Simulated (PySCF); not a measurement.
Gas-phase reaction: 2 SnH₂ + 2 NH₃ = 2 SnH₄ + N₂H₂

Method: PySCF energies plus ideal-gas RRHO corrections (1 bar). † marks an energy on the PBE0/def2-TZVP geometry and frequencies. CCSD(T) freezes the core. All species are closed-shell singlets. B3LYP is the form with VWN-RPA correlation. Sn: scalar-relativistic def2 core potential, no spin-orbit coupling. SnH₂: computed as isolated molecules; such fragments, hydroxides, amides, oligomers or adducts are transient or little studied in the gas. CCSD(T) isn't extrapolated to the basis-set limit; its ΔH°(298 K) is 73.3 kJ in def2-SVP and 98.8 kJ in def2-TZVPP. The harmonic model lacks anharmonicity and excited electronic states, which grow with temperature; levels with a mode under 35 cm⁻¹ are left out.

ΔH° and ΔS° at 298 K: B3LYP/def2-TZVP† 139 kJ, -169 J/K; BLYP/def2-TZVP† 146 kJ, -169 J/K; CCSD(T)/def2-SVP† 73 kJ, -169 J/K.

Q: With the heat capacities included, give log10 K (1 bar) at 500, 800, 1000, 1200, 1800 K from B3LYP/def2-TZVP†, BLYP/def2-TZVP†, CCSD(T)/def2-SVP†.

A: 
```tsv
T (K)	B3LYP/def2-TZVP†	BLYP/def2-TZVP†	CCSD(T)/def2-SVP†
500	-23.4	-24.1	-16.5
800	-17.8	-18.3	-13.5
1000	-15.9	-16.2	-12.5
1200	-14.6	-14.9	-11.7
1800	-12.2	-12.4	-10.3
```
